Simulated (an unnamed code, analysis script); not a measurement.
## Easy axis and orbital moments of EuMg2Sb2: cost of one run

unnamed code; unnamed-code DFT on spinors with self-consistent spin-orbit coupling, moments typed along an axis; PBEsol+U, PAW set soft_1; PAW set soft_1. The cell holds 5 atoms.

Input file input.yaml:

```yaml
crystal:
  lattice:
    - [4.695, 0.0, 0.0]
    - [-2.3475, 4.0659892708, 0.0]
    - [0.0, 0.0, 7.724]
  atoms:
    - { symbol: Eu, position: [0.0, 0.0, 0.0], spin: 6.95, spin_axis: [0.0, 1.0, 0.0] }
    - { symbol: Mg, position: [0.3333333333, 0.6666666667, 0.6308] }
    - { symbol: Mg, position: [0.6666666667, 0.3333333333, 0.3692] }
    - { symbol: Sb, position: [0.6666666667, 0.3333333333, 0.7471] }
    - { symbol: Sb, position: [0.3333333333, 0.6666666667, 0.2529] }
kpoints:
  mp_grid: { grid: [5, 5, 3] }
hamiltonian:
  xc: pbesol
  hubbard:
    projectors: ortho-atomic
    sites: [{ species: Eu, l: f, u_eff: 6.0 }]
  pseudopotentials: { kind: paw_fr, paw: { folder: soft_1 }, xc_functional: pbe }
scf:
  occupations: { method: fermi_dirac, width: 0.05 }
  max_iter: 120
  convergence: { dr2_threshold: 1.0e-08 }
basis:
  ecutwfc: 420.0
magnetization:
  noncollinear: true
  spin_orbit: true
output:
  hubbard: { sites: [{ species: Eu, l: f }] }
```

Started as:

```sh
dft run input.yaml --threads 2 --pin off --max-ram 5120MiB --backend cpu --events-out ev --progress --plain --runs-dir out
```

For reference, a run of the same kind (5 atoms, 12 k-points, 82 bands, 2,875 plane waves and two-component spinors; 15 SCF cycles) took 100 s and 1.1 GiB on the same hardware.

What time and memory should one allow on 2 threads of Intel Xeon at 2.50GHz (Skylake/Cascade Lake), shared host?

A cutoff of 420 eV is a sphere of radius 10.5 Å⁻¹, so a cell of 147 Å³ holds about V·G³/6π² = 2,882 plane waves. Symmetry cuts the 5×5×3 mesh from 75 to 24 points. The run has 24 k-points, 82 bands, 2,875 plane waves and two-component spinors. Taking the work of a cycle as k-points × spins × bands × plane waves, that is 2 times the reference, or 3.3 min at the reference's 15 cycles. The run needed as many. One copy of the wavefunctions takes 0.17 GiB at 16 bytes a coefficient, against 0.084 GiB in the reference; grids, projectors and work arrays come on top. Measured: about 2.9 min, with a peak of 1.3 GiB. The estimate holds within 25 %.

[Logs and program files are shortened in this print: banners, set-up blocks, solver, clock and traceback lines can be left out without a mark of their own.]

[Logs are printed without paths, hosts, clocks, repeated set-up lines and the standing remarks that a program may print on its own settings, such as how far it seeks lower states.]

[Hosts, paths, dates, database ids (printed as entryN), source tags and the programs' standing remarks are cut or masked in the printed files.]
